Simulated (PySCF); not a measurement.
AlF, SMILES [F][Al] (connectivity only; charge and spin as stated), neutral, multiplicity 1. Heavy atoms are numbered as in [Al:1][F:2].

Geometry: PBE0-D3(BJ)/def2-TZVPD.

All values below come from PBE/pcSseg-2 (PySCF).

GIAO shieldings, no solvent; atoms alike by connectivity are averaged. δ = σ(ref) − σ: ¹⁹F against CFCl3 (σ = 132.0 ppm), references at their B3LYP-D3(BJ)/def2-TZVP geometries, non-relativistic.

```
nucleus  atoms  count  δ (ppm)
-------  -----  -----  -------
¹⁹F         F2      1    -11.3
```
